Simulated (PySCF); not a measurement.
Gas-phase reaction: 4 GaCl3 + Ga2H6 ⇌ 6 GaHCl2

Energies from PySCF, thermal terms from the rigid-rotor harmonic-oscillator model, ideal gas at 1 bar. † marks an energy on the PBE0/def2-TZVP geometry and frequencies; other levels use their own. 6-31G* has spherical d functions here. All species are closed-shell singlets. B3LYP is the form with VWN-RPA correlation. Ga: all electrons, no relativistic terms. Ga2H6, GaHCl2: computed as isolated molecules; such fragments, hydroxides, amides, oligomers or adducts are transient or little studied in the gas. The harmonic model lacks anharmonicity and excited electronic states, which grow with temperature; levels with a mode under 35 cm⁻¹ are left out.

ΔH° and ΔS° at 298 K: B3LYP/6-31G* -19 kJ, 200 J/K; B3LYP/def2-TZVP† -14 kJ, 201 J/K; M06-2X/def2-TZVP† 20 kJ, 201 J/K.

Q: With the heat capacities included, give log10 K (1 bar) at 500, 600, 1400, 2000, 2500 K from B3LYP/6-31G*, B3LYP/def2-TZVP†, M06-2X/def2-TZVP†.

A: 
| T (K) | B3LYP/6-31G* | B3LYP/def2-TZVP† | M06-2X/def2-TZVP† |
|---|---|---|---|
| 500 | 12.4 | 11.9 | 8.4 |
| 600 | 12.1 | 11.7 | 8.7 |
| 1400 | 10.8 | 10.6 | 9.4 |
| 2000 | 10.3 | 10.3 | 9.4 |
| 2500 | 10.1 | 10.0 | 9.3 |
